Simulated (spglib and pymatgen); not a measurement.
```cif
data_HLiPd
_chemical_formula_sum 'Li1 H1 Pd1'
_space_group_name_H-M_alt 'P4/mmm'
_space_group_IT_number 123
_space_group_name_Hall '-P 4 2'
_cell_length_a 2.77947
_cell_length_b 2.77947
_cell_length_c 3.90432
_cell_angle_alpha 90.000
_cell_angle_beta 90.000
_cell_angle_gamma 90.000
loop_
_atom_site_label
_atom_site_type_symbol
_atom_site_symmetry_multiplicity
_atom_site_Wyckoff_symbol
_atom_site_fract_x
_atom_site_fract_y
_atom_site_fract_z
_atom_site_occupancy
Li1 Li 1 d 0.50000 0.50000 0.50000 1
H1 H 1 c 0.50000 0.50000 0.00000 1
Pd1 Pd 1 a 0.00000 0.00000 0.00000 1
```

### Question
What layers does a cut along (100) meet, and what is the surface unit cell?

### Answer
Surface mesh 2.779 Å × 3.904 Å, angle 90.0°, area 10.85 Å². The stacking repeats (up to a lateral shift) every 2.779 Å. Layers (atoms within 0.1 Å grouped), per mesh:

```json
[
 {"layer": "1", "height (Å)": "0.00", "atoms": "H Li", "gap to next (Å)": "1.39"},
 {"layer": "2", "height (Å)": "1.39", "atoms": "Pd", "gap to next (Å)": "1.39"}
]
```

Structure: Materials Project mp-1018133, relaxed with DFT. Analysis: spglib and pymatgen, 0.01 Å.
